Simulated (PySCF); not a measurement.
Calculation: PBE-D3(BJ)/def2-TZVP // B3LYP-D3(BJ)/def2-TZVP (PySCF). Isolated molecules, 0 K electronic values unless said otherwise. 

Reference species (SMILES): `[NH2]` (neutral, multiplicity 2).

The dipole moment is 1.90 D.

Changed species: `[NH2][Al][NH2]` (radical fragment; the reference has radical fragment).

Problem. Give the shifts of the dipole moment.

Solution. the dipole moment falls by 1.00 D, to 0.90 D.
